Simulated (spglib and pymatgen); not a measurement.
Space group F-43m (No. 216); a = b = c = 7.9445 Å, α = β = γ = 90.00°

```csv
atom,site,symmetry,x,y,z
Pr,4a,-43m,0.0000,0.0000,0.0000
Dy,4c,-43m,0.2500,0.2500,0.2500
Al,16e,.3m,0.6249,0.6249,0.6249
```

Question: What layers does a cut along (211) meet, and what is the surface unit cell?

Answer: Surface mesh 5.618 Å × 13.760 Å, angle 90.0°, area 77.30 Å². The stacking repeats (up to a lateral shift) every 1.622 Å. Layers (atoms within 0.1 Å grouped), per mesh:

| layer | height (Å) | atoms | gap to next (Å) |
|---|---|---|---|
| 1 | 0.00 | Al2 | 0.81 |
| 2 | 0.81 | Al2 Dy Pr | 0.81 |

Coordinates from mp-1219953 of the Materials Project (computed, not measured). Worked out with spglib and pymatgen to 0.01 Å.
